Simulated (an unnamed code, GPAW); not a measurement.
**Work function of Sc/V(100) at several levels**

Wanted: work functions and dipole of Sc/V(100), with the cost of each level.

Main program and level: GPAW 26.7.0 and the unnamed code; GPAW, PAW setups; slab in vacuum, in the first sound run; inputs show where later runs differ.

## (1) Set-up

The cell holds 6 atoms: 5 V and 1 Sc. Its edges and angles: a = 3.020 Å, b = 3.020 Å, c = 26.675 Å, α = 90.0°, β = 90.0°, γ = 90.0°. Vacuum lies along c.

## (2) Relaxing the atoms

Forces are removed first; all later runs use this geometry. The lowest 3 atoms are held at bulk positions and keep their forces.

run.py

```python
import json
import numpy as np
from ase import Atoms
from ase.constraints import FixAtoms
from ase.optimize import BFGS
from gpaw import GPAW, PW

slab = Atoms(
    ['V', 'V', 'V', 'V', 'V', 'Sc'],
    positions=[
        [0.00000, 0.00000, 9.00000],
        [1.51000, 1.51000, 10.51000],
        [0.00000, 0.00000, 12.02000],
        [1.51000, 1.51000, 13.53000],
        [0.00000, 0.00000, 15.04000],
        [1.51000, 1.51000, 17.67478]],
    cell=[[3.02, 0.0, 0.0], [0.0, 3.02, 0.0], [0.0, 0.0, 26.67478]],
    pbc=[True, True, False])

slab.calc = GPAW(mode=PW(400), xc='PBE', kpts={'size': (10, 10, 1), 'gamma': True},
                 occupations={'name': 'fermi-dirac', 'width': 0.1}, nbands='160%',
                 convergence={'density': 0.0001}, maxiter=200,
                 poissonsolver={'dipolelayer': 'xy'},
                 symmetry={'tolerance': 1e-3, 'extra_ids': [1, 1, 1, 0, 0, 0]}, txt='slab.txt')
result = {}
slab.set_constraint(FixAtoms([0, 1, 2]))
path = []
opt = BFGS(slab, maxstep=0.2)
opt.attach(lambda: path.append((slab.get_potential_energy(), slab.positions.tolist(), slab.get_forces().tolist())))
result['relaxed'] = bool(opt.run(fmax=0.05, steps=30))
result['path'] = path
energy = slab.get_potential_energy()
fermi = slab.calc.get_fermi_level()
v = slab.calc.get_electrostatic_potential().mean((0, 1)) - fermi
n = slab.calc.get_pseudo_density().mean((0, 1))
L = slab.cell[2, 2]
z = np.arange(len(v)) * L / len(v)
low, high = slab.positions[:, 2].min(), slab.positions[:, 2].max()
below, above = np.interp([low - 6.8, high + 6.8], z, v)
slopes = [np.interp(x, z, np.gradient(v, z)) for x in (low - 6.8, high + 6.8)]
eps = np.array([[slab.calc.get_eigenvalues(k, s) for k in range(len(slab.calc.get_ibz_k_points()))]
                for s in range(slab.calc.get_number_of_spins())]) - fermi
top, bottom = eps[eps < 0].max(), eps[eps > 0].min()
dipole = slab.get_dipole_moment()[2]
print(f'energy {energy:.4f} eV, Fermi level {fermi:.4f} eV, dipole {dipole:.5f} e A')
print(f'potential 6.8 A off the faces, from the Fermi level: lower {below:.4f} eV, upper {above:.4f} eV')
print(f'slope of the potential there: lower {slopes[0]:.5f}, upper {slopes[1]:.5f} eV/A')
print(f'nearest levels on the mesh: {top:.4f} and {bottom:.4f} eV')
print('magnetic moment', round(slab.get_magnetic_moment(), 3))
result.update(energy=energy, fermi=fermi, dipole=dipole, below=below, above=above, slopes=slopes, edges=[top, bottom],
              z=z.tolist(), v=v.tolist(), n=n.tolist(), positions=slab.positions.tolist(),
              forces=slab.get_forces(apply_constraint=False).tolist(), moments=slab.get_magnetic_moments().tolist())
json.dump(result, open('result.json', 'w'))
```

Command:

```console
OMP_NUM_THREADS=1 OPENBLAS_NUM_THREADS=1 python run.py
```

What it wrote:

```text
Step          Energy          fmax
BFGS:    0      -44.127760        1.019452
BFGS:    1      -44.147335        1.030869
BFGS:    2      -44.400066        1.095495
BFGS:    3      -44.607428        0.916859
BFGS:    4      -44.685098        0.733530
BFGS:    5      -44.694368        0.646891
BFGS:    6      -44.706677        0.581115
BFGS:    7      -44.781020        0.532883
BFGS:    8      -44.805492        0.351435
BFGS:    9      -44.828579        0.669307
BFGS:   10      -44.834739        0.588496
BFGS:   11      -44.867995        0.103111
BFGS:   12      -44.869243        0.038293
energy -44.6978 eV, Fermi level 1.1564 eV, dipole 0.02848 e A
potential 6.8 A off the faces, from the Fermi level: lower 3.8426 eV, upper 3.2693 eV
slope of the potential there: lower 0.00003, upper 0.00008 eV/A
nearest levels on the mesh: -0.0083 and 0.0053 eV
magnetic moment 0.0
```

The job ended after 56 min (1 thread of Arm Neoverse V1, shared host; peak memory 0.29 GiB).

This run has no spin polarisation, although V can carry a moment.

The steps of the relaxation:

```
step  energy less that of the first step (eV)  largest force (eV/Å)
   1                                   0.0000                1.0195
   2                                  -0.0195                1.0309
   3                                  -0.2745                1.0955
   4                                  -0.4923                0.9169
   5                                  -0.5819                0.7335
   6                                  -0.5890                0.6469
   7                                  -0.6005                0.5811
   8                                  -0.6701                0.5329
   9                                  -0.6971                0.3514
  10                                  -0.7253                0.6693
  11                                  -0.7317                0.5885
  12                                  -0.7722                0.1031
  13                                  -0.7750                0.0383
```

The atoms that moved most (Å):

```csv
atom,dx,dy,dz,length
Sc6,0.000,0.000,-0.911,0.911
V5,0.000,0.000,-0.116,0.116
V4,0.000,0.000,0.016,0.016
```

Final coordinates:

```xyz
6
Lattice="3.0200 0.0000 0.0000 0.0000 3.0200 0.0000 0.0000 0.0000 26.6748" Properties=species:S:1:pos:R:3
V     0.0000    0.0000    9.0000
V     1.5100    1.5100   10.5100
V     0.0000    0.0000   12.0200
V     1.5100    1.5100   13.5458
V     0.0000    0.0000   14.9241
Sc    1.5100    1.5100   16.7640
```

Numbers from this step:

- dipole along the normal: 0.02848 e·Å
- levels nearest the Fermi level on the mesh: -0.008322, 0.005264 eV from the Fermi level
- upper work function: 3.269 eV
- lower work function: 3.843 eV

The electrostatic potential energy of an electron (without an applied field's), less the Fermi level, planar mean oscillates, so the rows of the table below give means over windows of 1.49 Å about each position, cut where the curve ends. Its maxima inside the range that stand out by 2 % of the span (Å: eV): 9.8: -5.59, 11.3: -5.60, 12.8: -5.37, 14.2: -7.35, 15.8: -3.09. Its minima: 9.0: -13.5, 10.6: -13.3, 12.1: -13.4, 13.6: -13.5, 14.9: -13.4, 16.8: -15.1.

Electrostatic potential energy of an electron (without an applied field's), less the Fermi level, planar mean against z; means over each step:

```
z (Å)  electrostatic potential energy of an electron (without an applied field's), less the Fermi level, planar mean (eV)
 0.74                                                                                                                3.81
 2.23                                                                                                                3.84
 3.72                                                                                                                3.84
 5.21                                                                                                                3.83
 6.70                                                                                                                3.46
 8.19                                                                                                               -3.29
 9.68                                                                                                               -9.33
11.17                                                                                                               -9.27
12.66                                                                                                               -9.13
14.15                                                                                                               -10.6
15.64                                                                                                               -6.99
17.13                                                                                                               -8.81
18.62                                                                                                                1.96
20.11                                                                                                                3.19
21.60                                                                                                                3.26
23.09                                                                                                                3.27
24.58                                                                                                                3.27
26.07                                                                                                                3.29
```

The pseudo valence density, planar mean oscillates, so the rows of the table below give means over windows of 1.49 Å about each position, cut where the curve ends. Its maxima inside the range that stand out by 2 % of the span (Å: e/Å³): 9.0: 1.66, 10.5: 1.67, 12.0: 1.65, 13.4: 1.62, 14.9: 1.70, 16.9: 1.21. Its minima: 9.8: 0.409, 11.3: 0.395, 12.8: 0.381, 14.3: 0.490, 15.8: 0.257.

The pseudo valence density, planar mean by z; means over each step:

z (Å), pseudo valence density, planar mean (e/Å³) and a bar:
```
     3.72       0.00 
     5.21       0.00 
     6.70       0.01 
     8.19       0.41 ############
     9.68       0.93 ##########################
    11.17       0.94 ##########################
    12.66       0.92 ##########################
    14.15       1.06 ##############################
    15.64       0.66 ###################
    17.13       0.63 ##################
    18.62       0.02 #
    20.11       0.00 
    21.60       0.00
```

The relaxation lowered the energy of the cell by 0.775 eV (energies extrapolated to zero smearing; the optimiser's log prints free energies). The largest force left on a free atom is 0.038 eV/Å.

## (3) The slab's potential

The work function is the vacuum plateau of the electrostatic potential less the Fermi level; a dipole layer lets the two faces have plateaus of their own.

Changes to run.py since step 2:

```diff
@@ -3,4 +3,2 @@
 from ase import Atoms
-from ase.constraints import FixAtoms
-from ase.optimize import BFGS
 from gpaw import GPAW, PW
@@ -13,5 +11,5 @@
         [0.00000, 0.00000, 12.02000],
-        [1.51000, 1.51000, 13.53000],
-        [0.00000, 0.00000, 15.04000],
-        [1.51000, 1.51000, 17.67478]],
+        [1.51000, 1.51000, 13.54581],
+        [-0.00000, 0.00000, 14.92411],
+        [1.51000, 1.51000, 16.76402]],
     cell=[[3.02, 0.0, 0.0], [0.0, 3.02, 0.0], [0.0, 0.0, 26.67478]],
@@ -21,12 +19,6 @@
                  occupations={'name': 'fermi-dirac', 'width': 0.1}, nbands='160%',
-                 convergence={'density': 0.0001}, maxiter=200,
+                 convergence={'density': 1e-05}, maxiter=200,
                  poissonsolver={'dipolelayer': 'xy'},
-                 symmetry={'tolerance': 1e-3, 'extra_ids': [1, 1, 1, 0, 0, 0]}, txt='slab.txt')
+                 symmetry={'tolerance': 1e-3}, txt='slab.txt')
 result = {}
-slab.set_constraint(FixAtoms([0, 1, 2]))
-path = []
-opt = BFGS(slab, maxstep=0.2)
-opt.attach(lambda: path.append((slab.get_potential_energy(), slab.positions.tolist(), slab.get_forces().tolist())))
-result['relaxed'] = bool(opt.run(fmax=0.05, steps=30))
-result['path'] = path
 energy = slab.get_potential_energy()
```

What it wrote:

```text
energy -44.6978 eV, Fermi level 1.1577 eV, dipole 0.02898 e A
potential 6.8 A off the faces, from the Fermi level: lower 3.8409 eV, upper 3.2659 eV
slope of the potential there: lower -0.00002, upper 0.00015 eV/A
nearest levels on the mesh: -0.0083 and 0.0052 eV
magnetic moment 0.0
```

It took 4.7 min on 1 thread; peak memory 0.29 GiB.

Numbers from this step:

- dipole along the normal: 0.02898 e·Å
- levels nearest the Fermi level on the mesh: -0.008265, 0.005174 eV from the Fermi level
- upper work function: 3.266 eV
- lower work function: 3.841 eV

The electrostatic potential energy of an electron (without an applied field's), less the Fermi level, planar mean oscillates, so the rows of the table below give means over windows of 1.49 Å about each position, cut where the curve ends. Its maxima inside the range that stand out by 2 % of the span (Å: eV): 9.8: -5.59, 11.3: -5.60, 12.8: -5.37, 14.2: -7.35, 15.8: -3.09. Its minima: 9.0: -13.5, 10.6: -13.3, 12.1: -13.4, 13.6: -13.5, 14.9: -13.4, 16.8: -15.1.

Table of electrostatic potential energy of an electron (without an applied field's), less the Fermi level, planar mean by z; means over each step:

```csv
z (Å),"electrostatic potential energy of an electron (without an applied field's), less the Fermi level, planar mean (eV)"
0.74,3.80
2.23,3.84
3.72,3.84
5.21,3.82
6.70,3.46
8.19,-3.29
9.68,-9.33
11.17,-9.27
12.66,-9.13
14.15,-10.6
15.64,-6.99
17.13,-8.81
18.62,1.96
20.11,3.18
21.60,3.26
23.09,3.27
24.58,3.27
26.07,3.29
```

The pseudo valence density, planar mean oscillates, so the rows of the table below give means over windows of 1.49 Å about each position, cut where the curve ends. Its maxima inside the range that stand out by 2 % of the span (Å: e/Å³): 9.0: 1.66, 10.5: 1.67, 12.0: 1.65, 13.4: 1.62, 14.9: 1.70, 16.9: 1.21. Its minima: 9.8: 0.409, 11.3: 0.395, 12.8: 0.381, 14.3: 0.490, 15.8: 0.257.

The pseudo valence density, planar mean by z; means over each step:

z (Å), pseudo valence density, planar mean (e/Å³) and a bar:
```
     3.72       0.00 
     5.21       0.00 
     6.70       0.01 
     8.19       0.41 ############
     9.68       0.93 ##########################
    11.17       0.94 ##########################
    12.66       0.92 ##########################
    14.15       1.06 ##############################
    15.64       0.66 ###################
    17.13       0.63 ##################
    18.62       0.02 #
    20.11       0.00 
    21.60       0.00
```

Force by atom:

```csv
atom,x (eV/Å),y (eV/Å),z (eV/Å),size
V1,0.00,0.00,1.14,1.14
V2,0.00,0.00,-0.91,0.91
V3,0.00,0.00,-0.22,0.22
V4,0.00,0.00,0.00,0.00
V5,0.00,0.00,0.03,0.03
Sc6,0.00,0.00,-0.03,0.03
```

The potential is flat to 1.5e-4 eV/Å where it is read, so the vacuum is wide enough.

## (4) Self-consistent run: xc = "RPBE"

The same geometry under RPBE, to see how far the functional moves the levels against the vacuum.

Changes to run.py since step 3:

```diff
@@ -17,3 +17,3 @@
 
-slab.calc = GPAW(mode=PW(400), xc='PBE', kpts={'size': (10, 10, 1), 'gamma': True},
+slab.calc = GPAW(mode=PW(400), xc='RPBE', kpts={'size': (10, 10, 1), 'gamma': True},
                  occupations={'name': 'fermi-dirac', 'width': 0.1}, nbands='160%',
```

What it wrote:

```text
energy -42.1383 eV, Fermi level 1.2843 eV, dipole 0.02804 e A
potential 6.8 A off the faces, from the Fermi level: lower 3.6968 eV, upper 3.1403 eV
slope of the potential there: lower -0.00004, upper 0.00019 eV/A
nearest levels on the mesh: -0.0010 and 0.0003 eV
magnetic moment 0.0
```

Wall time 5.1 min (1 thread); peak memory 0.29 GiB.

This step gave:

| Item | Value |
| --- | --- |
| dipole along the normal | 0.02804 e·Å |
| levels nearest the Fermi level on the mesh | -9.81e-4, 2.85e-4 eV from the Fermi level |
| upper work function | 3.140 eV |
| lower work function | 3.697 eV |

The electrostatic potential energy of an electron (without an applied field's), less the Fermi level, planar mean oscillates, so the rows of the table below give means over windows of 1.49 Å about each position, cut where the curve ends. Its maxima inside the range that stand out by 2 % of the span (Å: eV): 9.8: -5.71, 11.3: -5.72, 12.8: -5.49, 14.2: -7.48, 15.8: -3.21. Its minima: 9.0: -13.6, 10.6: -13.4, 12.1: -13.5, 13.6: -13.6, 14.9: -13.5, 16.8: -15.2.

Table of electrostatic potential energy of an electron (without an applied field's), less the Fermi level, planar mean by z; means over each step:

z (Å), electrostatic potential energy of an electron (without an applied field's), less the Fermi level, planar mean (eV) and a bar from the least value:
```
     0.74        3.7 ##############################
     2.23        3.7 ##############################
     3.72        3.7 ##############################
     5.21        3.7 ##############################
     6.70        3.3 #############################
     8.19       -3.4 ###############
     9.68       -9.4 ###
    11.17       -9.4 ###
    12.66       -9.2 ###
    14.15      -10.7 
    15.64       -7.1 #######
    17.13       -8.9 ####
    18.62        1.8 ##########################
    20.11        3.1 #############################
    21.60        3.1 #############################
    23.09        3.1 #############################
    24.58        3.1 #############################
    26.07        3.2 #############################
```

The pseudo valence density, planar mean oscillates, so the rows of the table below give means over windows of 1.49 Å about each position, cut where the curve ends. Its maxima inside the range that stand out by 2 % of the span (Å: e/Å³): 9.0: 1.66, 10.5: 1.67, 12.0: 1.66, 13.4: 1.62, 14.9: 1.70, 16.9: 1.21. Its minima: 9.8: 0.408, 11.3: 0.394, 12.8: 0.380, 14.3: 0.488, 15.8: 0.256.

Table of pseudo valence density, planar mean by z; means over each step:

z (Å), pseudo valence density, planar mean (e/Å³) and a bar:
```
     3.72       0.00 
     5.21       0.00 
     6.70       0.01 
     8.19       0.41 ############
     9.68       0.93 ##########################
    11.17       0.94 ##########################
    12.66       0.92 ##########################
    14.15       1.06 ##############################
    15.64       0.66 ###################
    17.13       0.63 ##################
    18.62       0.02 #
    20.11       0.00 
    21.60       0.00
```

Force by atom:

```
atom  x (eV/Å)  y (eV/Å)  z (eV/Å)   size
  V1     0.000     0.000     0.886  0.886
  V2     0.000     0.000    -0.923  0.923
  V3     0.000     0.000    -0.222  0.222
  V4     0.000     0.000    -0.021  0.021
  V5     0.000     0.000     0.108  0.108
 Sc6     0.000     0.000     0.170  0.170
```

The upper face's work function is 3.140 eV, against 3.266 eV in the first plane-wave PBE run at this geometry.

## (5) Self-consistent run: xc = "vdW-DF2"

The same geometry under vdW-DF2, to see how far the functional moves the levels against the vacuum (the van der Waals functionals take revPBE setups).

Changes to run.py since step 4:

```diff
@@ -17,3 +17,3 @@
 
-slab.calc = GPAW(mode=PW(400), xc='RPBE', kpts={'size': (10, 10, 1), 'gamma': True},
+slab.calc = GPAW(mode=PW(400), xc='vdW-DF2', kpts={'size': (10, 10, 1), 'gamma': True},
                  occupations={'name': 'fermi-dirac', 'width': 0.1}, nbands='160%',
```

What it wrote:

```text
energy -295.7832 eV, Fermi level 0.9598 eV, dipole 0.03056 e A
potential 6.8 A off the faces, from the Fermi level: lower 4.2099 eV, upper 3.6034 eV
slope of the potential there: lower -0.00011, upper 0.00045 eV/A
nearest levels on the mesh: -0.0045 and 0.0169 eV
magnetic moment 0.0
```

Wall time 5.5 min (1 thread); peak memory 0.42 GiB.

Numbers from this step:

- dipole along the normal: 0.03056 e·Å
- levels nearest the Fermi level on the mesh: -0.004505, 0.01694 eV from the Fermi level
- upper work function: 3.603 eV
- lower work function: 4.210 eV

The electrostatic potential energy of an electron (without an applied field's), less the Fermi level, planar mean oscillates, so the rows of the table below give means over windows of 1.49 Å about each position, cut where the curve ends. Its maxima inside the range that stand out by 2 % of the span (Å: eV): 9.8: -5.64, 11.3: -5.68, 12.8: -5.48, 14.2: -7.41, 15.8: -3.22. Its minima: 9.0: -13.5, 10.6: -13.3, 12.1: -13.4, 13.6: -13.6, 14.9: -13.4, 16.8: -15.0.

Electrostatic potential energy of an electron (without an applied field's), less the Fermi level, planar mean against z; means over each step:

z (Å), electrostatic potential energy of an electron (without an applied field's), less the Fermi level, planar mean (eV) and a bar from the least value:
```
     0.74        4.2 ##############################
     2.23        4.2 ##############################
     3.72        4.2 ##############################
     5.21        4.2 ##############################
     6.70        3.7 #############################
     8.19       -3.2 ###############
     9.68       -9.3 ###
    11.17       -9.3 ###
    12.66       -9.2 ###
    14.15      -10.6 
    15.64       -7.1 #######
    17.13       -8.7 ####
    18.62        2.2 ##########################
    20.11        3.5 #############################
    21.60        3.6 #############################
    23.09        3.6 #############################
    24.58        3.6 #############################
    26.07        3.6 #############################
```

The upper face's work function is 3.603 eV, against 3.266 eV in the first plane-wave PBE run at this geometry.

(Part 1 of 3 ends here.)

[Logs are printed without paths, hosts, clocks, repeated set-up lines and the standing remarks that a program may print on its own settings, such as how far it seeks lower states.]

[Hosts, paths, dates, database ids (printed as entryN), source tags and the programs' standing remarks are cut or masked in the printed files.]
